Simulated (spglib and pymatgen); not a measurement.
**K3VSe4 in I-42m**

Space group I-42m (No. 121); a = 7.0077 Å, b = 7.0077 Å, c = 12.9771 Å, α = 90.00°, β = 90.00°, γ = 90.00°

```csv
atom,site,symmetry,x,y,z
K,2b,-42m,0.0000,0.0000,0.5000
K,4d,-4..,0.0000,0.5000,0.2500
V,2a,-42m,0.0000,0.0000,0.0000
Se,8i,..m,0.3103,0.3103,0.4005
```

Question: Do the factor-group analysis of the Γ-point phonons.

Answer: Point group -42m, 8 atoms in the primitive cell, 24 modes. Γ = 2A1 + A2 + 2B1 + 5B2 + 7E. Acoustic: B2 + E. IR active: 4B2 + 6E. Raman active: 2A1 + 2B1 + 4B2 + 6E. Silent: A2. (Labels as in phonopy's character tables, standard setting.)

Question: Can this crystal be polar, piezoelectric or chiral, and how many independent tensor components has it?

Answer: 
- Point group = -42m
- Centre of inversion = no
- Chiral (Sohncke) group = no
- Spontaneous polarisation = forbidden
- Dielectric tensor = 2 independent; non-zero ε11, ε22, ε33
- Piezoelectric tensor = 2 independent; non-zero d14, d25, d36
- Elastic tensor = 6 independent; non-zero C11, C12, C13, C22, C23, C33, C44, C55, C66

(Cartesian frame: a along x, b in the xy plane; Voigt indices.)

The structure is the DFT-relaxed one (GGA, GGA+U or r2SCAN) of Materials Project entry mp-1147776. Analysis: spglib and pymatgen, 0.01 Å.
